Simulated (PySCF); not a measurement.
Gas-phase reaction: Si₂O(OH)₆ = 2 SiO(OH)₂ + H₂O

Computed with PySCF and rigid-rotor harmonic-oscillator thermochemistry at 1 bar. † marks an energy on the PBE0/def2-TZVP geometry and frequencies; other levels use their own. MP2 freezes the core. 6-31G* has spherical d functions here. All species are closed-shell singlets. B3LYP is the form with VWN-RPA correlation. Si₂O(OH)₆, SiO(OH)₂: computed as isolated molecules; such fragments, hydroxides, amides, oligomers or adducts are transient or little studied in the gas. MP2 isn't extrapolated to the basis-set limit.

```
level               ΔH°(298 K), kJ
------------------  --------------
B3LYP/6-31G*                     ?
B3LYP/def2-TZVP†                 ?
HF/6-31G*                      663
M06-2X/def2-TZVP†                ?
MP2/def2-SVP†                  611
MP2/def2-TZVPP†                597
PBE0/def2-TZVP                 599
r2SCAN/def2-TZVP†                ?
LDA/def2-TZVP†                 642
ωB97X-V/def2-TZVP†             623
```

Task: Fill in the missing entries.

Result: 
- B3LYP/6-31G*, ΔH°(298 K), kJ: 596
- B3LYP/def2-TZVP†, ΔH°(298 K), kJ: 563
- M06-2X/def2-TZVP†, ΔH°(298 K), kJ: 649
- r2SCAN/def2-TZVP†, ΔH°(298 K), kJ: 606
